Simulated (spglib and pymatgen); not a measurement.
La2Al6CuAu in P4mm

Space group P4mm (No. 99); a = b = 4.3438 Å, c = 10.8586 Å, α = β = γ = 90.00°

```
atom  site  symmetry       x       y       z
----  ----  --------  ------  ------  ------
La      1a       4mm  0.0000  0.0000  0.9972
La      1b       4mm  0.5000  0.5000  0.4899
Al      2c      2mm.  0.0000  0.5000  0.2440
Al      2c      2mm.  0.0000  0.5000  0.7551
Al      1a       4mm  0.0000  0.0000  0.3952
Al      1b       4mm  0.5000  0.5000  0.9072
Cu      1b       4mm  0.5000  0.5000  0.1307
Au      1a       4mm  0.0000  0.0000  0.6278
```

Q: What layers does a cut along (101) meet, and what is the surface unit cell?

A: Surface mesh 4.344 Å × 11.695 Å, angle 90.0°, area 50.80 Å². The stacking repeats (up to a lateral shift) every 4.033 Å. Layers (atoms within 0.1 Å grouped), per mesh:

| layer | height (Å) | atoms | gap to next (Å) |
|---|---|---|---|
| 1 | 0.02 | Al2 | 0.61 |
| 2 | 0.63 | Al2 | 0.92 |
| 3 | 1.55 | Au Cu | 0.49 |
| 4 | 2.04 | Al2 | 0.98 |
| 5 | 3.02 | La2 | 1.03 |

Coordinates from mp-1225915 of the Materials Project (computed, not measured). (spglib and pymatgen; tolerance 0.01 Å.)
